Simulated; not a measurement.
## Moving the knobs of a GW run on Si2MoAs4 (monolayer)

Aim: change settings of a G0W0 run on Si2MoAs4 (monolayer) and see what moves.

Main program and level: unnamed code; G0W0 on PBE, plane waves, PAW; PAW set soft_1.

## Step 1: The structure

The cell holds 7 atoms: 1 Mo, 4 As and 2 Si. Its edges and angles: a = 3.620 Å, b = 3.620 Å, c = 43.000 Å, α = 90.0°, β = 90.0°, γ = 120.0°. Vacuum lies along c.

As a file:

```cif
data_structure
_symmetry_space_group_name_H-M 'P 1'
_symmetry_Int_Tables_number 1
_cell_length_a 3.6204
_cell_length_b 3.6204
_cell_length_c 43.0000
_cell_angle_alpha 90.000
_cell_angle_beta 90.000
_cell_angle_gamma 120.000
_cell_volume 488.09
loop_
_atom_site_label
_atom_site_type_symbol
_atom_site_fract_x
_atom_site_fract_y
_atom_site_fract_z
_atom_site_occupancy
Mo1 Mo 0.00000 0.00000 0.50000 1
As2 As 0.33333 0.66667 0.53474 1
As3 As 0.33333 0.66667 0.46526 1
Si4 Si 0.33333 0.66667 0.58950 1
Si5 Si 0.33333 0.66667 0.41050 1
As6 As 0.66667 0.33333 0.61534 1
As7 As 0.66667 0.33333 0.38466 1
```

The structure was relaxed with PBE. The runs that relaxed it are not among those shown. The Coulomb interaction is cut off across the vacuum.

## Step 2: The base run: 6×6×1 mesh, 269 empty bands, screening to 39 eV, PAW set soft_1 files

G0W0 replaces the xc potential by the self-energy, built once from these orbitals. Only a window of levels is corrected, while the sums run over the empty bands that the input names. This step takes PAW set soft_1 files.

Contents of input.yaml:

```yaml
crystal:
  lattice:
    - [3.620359107, 0.0, 0.0]
    - [-1.8101795535, 3.1353229575, 0.0]
    - [0.0, 0.0, 43.0]
  atoms:
    - { symbol: Mo, position: [0.0, 0.0, 0.5] }
    - { symbol: As, position: [0.3333333333, 0.6666666667, 0.5347391276] }
    - { symbol: As, position: [0.3333333333, 0.6666666667, 0.4652608724] }
    - { symbol: Si, position: [0.3333333333, 0.6666666667, 0.5894971082] }
    - { symbol: Si, position: [0.3333333333, 0.6666666667, 0.4105028918] }
    - { symbol: As, position: [0.6666666667, 0.3333333333, 0.615340177] }
    - { symbol: As, position: [0.6666666667, 0.3333333333, 0.384659823] }
  periodic: [true, true, false]
kpoints:
  mp_grid: { grid: [6, 6, 1] }
hamiltonian:
  xc: pbe
  pseudopotentials: { kind: paw, paw: { folder: soft_1 } }
scf:
  occupations: { method: fixed }
gw:
  n_empty_bands: 269
  ecut_chi: 39.0
  qp_bands: [v2, c2]
  qp_kpoints: band_edges
  screening: { model: contour_deformation }
```

Launch:

```bash
dft run input.yaml --threads 4 --pin off --max-ram 17510MiB --backend cpu --events-out ev --progress --plain --runs-dir out
```

Numbers of over 12 decimals in the logs are rounded to 6 here.

Output:

```text
Engine: dft, aarch64-unknown-linux-gnu
Pseudopotentials: kind: paw
Pseudopotential: Mo, paw, valence charge 14, recommended cutoff 420 eV (normal), soft_1/Mo.paw
Pseudopotential: As, paw, valence charge 15, recommended cutoff 420 eV (normal), soft_1/As.paw
Pseudopotential: Si, paw, valence charge 4, recommended cutoff 420 eV (normal), soft_1/Si.paw
Functional definition: PBE
  parameter kappa = 0.804
  parameter beta = 0.066725
  exchange = pbe_x(kappa = kappa, mu = beta*pi^2/3)
  correlation = pbe_c(beta = beta)
Crystal: 7 atoms, lattice volume = 488.093 Å³
Basis set: ecut = 420 eV, 9407 PW (Γ)
Bands: 50, of which v1, the nominal top of the filled ones, is band 41 counted from 1 (40 counted from 0)
Symmetry: 12 space group operations
Space group: P-6m2 (ITA 187), of the structure as read, at distance tolerance 7.9e-5 Å
k-points: 7 of 36 (time reversal used)
Non-local potential: Mo, projectors of the file, l = 0: 3, l = 1: 2, l = 2: 2, l = 3: 1
Non-local potential: As, projectors of the file, l = 0: 2, l = 1: 2, l = 2: 3, l = 3: 1
Non-local potential: Si, projectors of the file, l = 0: 2, l = 1: 2, l = 2: 1
PAW form: soft (Blöchl's): semilocal exchange-correlation on the pseudo side does not see the compensation charge
PAW one-centre angular grid: Mo, 590 points (default); XC on 64 Gauss nodes
PAW one-centre angular grid: As, 590 points (default); XC on 64 Gauss nodes
PAW one-centre angular grid: Si, 110 points (default); XC on 64 Gauss nodes
Initial density: superposition of atomic densities (neutral atoms: chi_scale 0, normalization atom)
Initial wavefunctions: pseudopotential atomic-orbital guess
Functional: x = pbe(κ = 0.804, μ = 0.219515), c = pbe(β = 0.066725)
SCF iter   1: F=—  HF=-25654.138599 eV  |F-HF|=—  |Δ(HF+E_count)|=         —  Δρ=2.94e-2  dr2=5.62e0  ethr=3.10e-3  ⟨swp⟩=7.0  Hψ=1457  notcnv=0  defer=40
preconditioner: auto → Resta (q_TF=auto, 2.027 Å⁻¹)  ε∞=2.4  [insulator: Δε(μ)=0.592 eV  Ē_g=8.347 eV  n_scr=56 (ndim 8)  ℏωp=9.8 eV  f_vac=0.679  ε∞_Penn≈2.4  vacuum switching on, ρ_ref=5.1e-3 e/Å³]
SCF iter   2: F=—  HF=-25653.629723 eV  |F-HF|=—  |Δ(HF+E_count)|=   5.09e-1  Δρ=2.02e-2  dr2=6.00e0  ethr=3.10e-3  ⟨swp⟩=4.1  Hψ=888  notcnv=0  defer=44
SCF iter   3: F=—  HF=-25653.125012 eV  |F-HF|=—  |Δ(HF+E_count)|=   5.05e-1  Δρ=1.23e-2  dr2=1.69e0  ethr=3.10e-3  ⟨swp⟩=3.9  Hψ=634  notcnv=0  defer=46
SCF iter   4: F=—  HF=-25652.978839 eV  |F-HF|=—  |Δ(HF+E_count)|=   1.46e-1  Δρ=5.53e-3  dr2=2.40e-1  ethr=2.07e-3  ⟨swp⟩=2.9  Hψ=522  notcnv=0  defer=41
SCF iter   5: F=—  HF=-25652.940246 eV  |F-HF|=—  |Δ(HF+E_count)|=   3.86e-2  Δρ=1.68e-3  dr2=1.31e-2  ethr=2.93e-4  ⟨swp⟩=3.1  Hψ=519  notcnv=0  defer=49
[...]
° read free of the cell's end (the report's vacuum.weakly_bound_levels)
--- G₀W₀: contour deformation, 7 samples at zero and on the imaginary axis and 2 off it, 36 q-points, 269 empty bands' worth ---
  eigenvalues of the whole cell's RPA ε∞ on this k-mesh (on a slab, of 1 + 4πα/V) = 1.2725, 7.6800, 7.6800; static W/v taken at q = 0 is 0.285615
  gw.qp_kpoints: band_edges: 6 of 7 stored k-points solved, in 2 passes; an edge of the gap read off the rows below is read off those points alone
    valence top: of the k-points left out ik 4 came nearest to being solved in a further pass, in band 41 (counted from 1, as in the quasiparticle table): it holds the edge there only if its correction is more favourable than any solved in that band by at least 0.732 eV; those differ by 0.280 eV
    conduction bottom: of the k-points left out ik 4 came nearest to being solved in a further pass, in band 42 (counted from 1, as in the quasiparticle table): it holds the edge there only if its correction is more favourable than any solved in that band by at least 0.556 eV; those differ by 0.465 eV
  `?` marks the rows in doubt; gw_qp.tsv's column doubts and the gw_qp event give each row's grounds
    ik  band        ε_KS         Σx   Σc(E_QP)       V_xc       Z   E_QP_lin       E_QP  E_QP is
     0    40     -5.5174   -16.6074     1.5497   -15.1571  0.7122    -5.4188    -5.4180  root
     0    41     -5.0330   -17.3822     1.1653   -16.5316  0.6891    -4.7248    -4.7183  root
     0    42     -2.4874   -10.0284    -3.6503   -14.6213  0.7177    -1.6833    -1.5448  root ?
     0    43     -2.4835    -9.7524    -3.6644   -14.3477  0.7200    -1.6938    -1.5526  root ?
     1    40     -5.7801   -15.8120     1.6810   -14.1902  0.7159    -5.7197    -5.7208  root
     1    41     -5.2156   -17.9037     1.2630   -16.9878  0.6831    -4.8765    -4.8685  root
     1    42     -2.9714    -9.9964    -3.5906   -14.0647  0.7013    -2.4324    -2.4936  root ?
     1    43     -2.9076   -10.4596    -3.4267   -14.6843  0.7082    -2.2805    -2.1096  root ?
     2    40     -6.0355   -18.2869     1.8169   -16.7843  0.6750    -5.7299    -5.7211  root
     2    41     -5.6596   -17.4298     1.2934   -16.4388  0.6731    -5.3646    -5.3573  root
     2    42     -3.4614   -12.1064    -3.3231   -16.1727  0.6933    -2.8115    -2.7180  root
     2    43     -3.2898    -8.8067    -3.5930   -12.8654  0.7177    -2.7725    -2.8241  root ?
     3    40     -5.6772   -16.9962     1.2648   -15.9862  0.6788    -5.4276    -5.4224  root
[...]
3    42     -3.5273   -14.6688    -3.4646   -19.0648  0.6774    -2.7020    -2.5958  root ?
     3    43     -3.4773   -12.3232    -3.4782   -16.6429  0.6886    -2.7521    -2.6358  root ?
[...]
5    42     -3.8855   -14.1643    -3.0196   -18.0587  0.6863    -3.1191    -3.0106  root ?
     5    43     -3.4057   -14.2583    -3.6696   -18.8554  0.6734    -2.5780    -2.4781  root
     6    40     -6.5751   -15.2506     1.9337   -13.2132  0.6903    -6.6799    -6.6789  root
     6    41     -4.8366   -18.6817     0.4511   -18.7711  0.6843    -4.3104    -4.2962  root
     6    42     -4.2432   -15.6855    -2.7547   -19.3420  0.6766    -3.4224    -3.3413  root
     6    43     -3.8262   -12.7346    -3.3176   -16.9189  0.6967    -3.0728    -2.9594  root ?
[key lines of the parts left out:]
SCF converged after 10 iterations
Free energy (F): -25652.940958 eV
Fermi energy:    -4.836590 eV
```

Run time: 3.8 min. Hardware: 4 threads of Arm Neoverse V1, shared host; peak memory 3.5 GiB; 14 min of CPU time.

Numbers from this step:

```
bands summed                                 : 310
plane waves in the screening matrix          : 253
q-points in the mesh                         : 36
G0W0 gap on the mesh                         : 0.9548 eV
k of the valence top                         : 0.3333, 0.3333, 0
k of the conduction bottom                   : 0.3333, 0.3333, 0
starting gap on the mesh                     : 0.5934 eV
Z at the valence top                         : 0.6843
Z at the conduction bottom                   : 0.6766
least direct G0W0 gap on the computed points : 0.9548 eV
```

The gap on the mesh goes from 0.59 eV to 0.95 eV, a correction of +0.36 eV. Between the two edge states, bare exchange in place of the xc potential would open the gap by 3.57 eV, and correlation takes back 3.21 eV.

## Step 3: Variant: frequency model

Changes to input.yaml since step 2:

```diff
@@ -26,2 +26,2 @@
   qp_kpoints: band_edges
-  screening: { model: contour_deformation }
+  screening: { model: godby_needs }
```

Output:

```text
[...]
Crystal: 7 atoms, lattice volume = 488.093 Å³
Basis set: ecut = 420 eV, 9407 PW (Γ)
Bands: 50, of which v1, the nominal top of the filled ones, is band 41 counted from 1 (40 counted from 0)
Symmetry: 12 space group operations
[...]
k-points: 7 of 36 (time reversal used)
[...]
SCF iter   1: F=—  HF=-25654.138599 eV  |F-HF|=—  |Δ(HF+E_count)|=         —  Δρ=2.94e-2  dr2=5.62e0  ethr=3.10e-3  ⟨swp⟩=7.0  Hψ=1457  notcnv=0  defer=40
[...]
SCF iter  10: F=-25652.940958 eV  HF=-25652.940958 eV  |F-HF|=2.23e-8  |Δ(HF+E_count)|=   2.48e-7  Δρ=2.50e-6  dr2=1.94e-8  ethr=1.22e-10  ⟨swp⟩=20.4  Hψ=2038  notcnv=0
SCF 1 converged in 10 iterations: F = -25652.940958 eV  dr2 = 1.94e-8
[...]
NSCF: frozen V_eff on 7 k-points
G₀W₀ screening: q 1/7
[... further progress lines ...]
SCF converged after 10 iterations
Free energy (F): -25652.940958 eV
[...]
Internal energy: -25652.940958 eV  (E = F + TS)
E sigma→0 (E₀):  -25652.940958 eV
Fermi energy:    -4.836590 eV
[...]
--- Band table (eV; the first three rows and the last of 7) ---
  k-point 0: bands = [... 37 lower, -5.5586, -5.5174, -5.5174, -5.0330, -2.4874, -2.4835, -2.1938, -2.1938, ... 5 higher]
  k-point 1: bands = [... 37 lower, -6.1568, -6.0413, -5.7801, -5.2156, -2.9714, -2.9076, -2.1743, -2.0194, ... 5 higher]
  k-point 2: bands = [... 37 lower, -6.7219, -6.0988, -6.0355, -5.6596, -3.4614, -3.2898, -3.2275, -3.0025, ... 5 higher]
  k-point 6: bands = [... 37 lower, -6.6912, -6.6869, -6.5751, -4.8366, -4.2432, -3.8262, -2.8986, -2.4817, ... 5 higher]
  ° read free of the cell's end (the report's vacuum.weakly_bound_levels)
--- G₀W₀: ω_p = 29.2305 eV, 36 q-points, 269 empty bands' worth ---
[...]
GN-PPA: 1067726/2602105 pairs with Re ω̃² < 0 across q-mesh
[...]
0    40     -5.5174   -16.6074     1.5533   -15.1571  0.7748    -5.4144    -5.4143  root
     0    41     -5.0330   -17.3822     1.1602   -16.5316  0.7692    -4.7240    -4.7235  root
     0    42     -2.4874   -10.0284    -3.7571   -14.6213  0.7818    -1.6444    -1.6517  root
     0    43     -2.4835    -9.7524    -3.7811   -14.3477  0.7823    -1.6625    -1.6693  root
     1    40     -5.7801   -15.8120     1.6644   -14.1902  0.7777    -5.7375    -5.7374  root
     1    41     -5.2156   -17.9037     1.2540   -16.9878  0.7660    -4.8782    -4.8775  root
     1    42     -2.9714    -9.9964    -3.4885   -14.0647  0.7788    -2.3887    -2.3916  root
     1    43     -2.9076   -10.4596    -3.5689   -14.6843  0.7790    -2.2480    -2.2517  root
[...]
6    40     -6.5751   -15.2506     1.8711   -13.2132  0.7660    -6.7418    -6.7415  root
     6    41     -4.8366   -18.6817     0.4676   -18.7711  0.7631    -4.2811    -4.2796  root
     6    42     -4.2432   -15.6855    -2.7520   -19.3420  0.7615    -3.3338    -3.3386  root
     6    43     -3.8262   -12.7346    -3.3790   -16.9189  0.7709    -3.0157    -3.0208  root
```

The job ended after 3.3 min (4 threads; peak memory 3.5 GiB).

The G0W0 gap on the mesh is 0.941 eV.

Against the base:

```
        setting                 base       variant
frequency model  contour deformation  plasmon pole
```

```
                                    quantity  variant   base
                    starting gap on the mesh    0.593  0.593
                        G0W0 gap on the mesh    0.941  0.955
least direct G0W0 gap on the computed points    0.941  0.955
                        Z at the valence top    0.763  0.684
                  Z at the conduction bottom    0.762  0.677
```

## Step 4: Summary of results

| Item | Value |
| --- | --- |
| base | 0.95 eV, 3.8 min |
| frequency model | 0.94 eV, 3.3 min |

Frequency model: the gap moves by −0.01 eV. All runs here use a coarse mesh and modest cutoffs; they test settings and are not final values. Mesh or cutoff lie under what a gap needs, so these runs test behaviour and cost; their gaps are not to be quoted. The mesh in the plane is coarse for a sheet; gap and any exciton binding can still move on denser ones. The many-body steps are scalar-relativistic: spin-orbit coupling is not in them.

[Paths, hosts, dates, memory and timing lines, banners, echoed tables and standing remarks are left out of the program output.]

[Logs are printed without paths, hosts, clocks, repeated set-up lines and the standing remarks that a program may print on its own settings, such as how far it seeks lower states.]

[Runs of the session that timed out or met a known fault of the program may be left out.]

[Cells called generated may have been cut or substituted from an entry of the Crystallography Open Database or the Materials Project.]

[Hosts, paths, dates, database ids (printed as entryN), source tags and the programs' standing remarks are cut or masked in the printed files.]
